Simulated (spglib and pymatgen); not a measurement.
**Sn3F8 structure problem**

An unreduced description of a crystal follows.

```
Sn3F8
1.0
   -5.11503     0.00000    12.42791
   -5.11503     5.31403    12.42791
   -0.03287     5.31403   -12.42791
F Sn
16 6
Direct
  0.09023   0.49515   0.95253
  0.17937   0.59573   0.35195
  0.19677   0.40236   0.76806
  0.01305   0.07233   0.95253
  0.10219   0.17291   0.35195
  0.62735   0.13400   0.53642
  0.99565   0.26570   0.53642
  0.97713   0.76229   0.91777
  0.36471   0.87471   0.91777
  0.28948   0.30814   0.56624
  0.12672   0.63614   0.73824
  0.21529   0.90577   0.38671
  0.82771   0.79335   0.38671
  0.06570   0.03192   0.56624
  0.90294   0.35992   0.73824
  0.56507   0.53406   0.76806
  0.59621   0.33403   0.65224
  0.83836   0.07149   0.96431
  0.25500   0.19563   0.34017
  0.59621   0.83403   0.65224
  0.93742   0.47243   0.96431
  0.35406   0.59657   0.34017
```

Problem. Reduce this cell to its standard setting and name the space group.

Solution. Monoclinic, point group 2/m, Pearson symbol mP22; the primitive cell holds 22 atoms. Sites, in one of the equivalent choices of origin:

Space group P2₁/c (No. 14); a = 5.148 Å, b = 5.314 Å, c = 13.439 Å, α = γ = 90.00°, β = 112.37°

| atom | site | symmetry | x | y | z |
|---|---|---|---|---|---|
| Sn | 4e | 1 | 0.6879 | 0.4505 | 0.1675 |
| Sn | 2a | -1 | 0.0000 | 0.0000 | 0.0000 |
| F | 4e | 1 | 0.0860 | 0.6119 | 0.2534 |
| F | 4e | 1 | 0.2655 | 0.3062 | 0.4564 |
| F | 4e | 1 | 0.3003 | 0.9614 | 0.1452 |
| F | 4e | 1 | 0.8842 | 0.3158 | 0.0531 |

The structure is the DFT-relaxed one (GGA, GGA+U or r2SCAN) of Materials Project entry mp-1443. (spglib and pymatgen; tolerance 0.01 Å.)
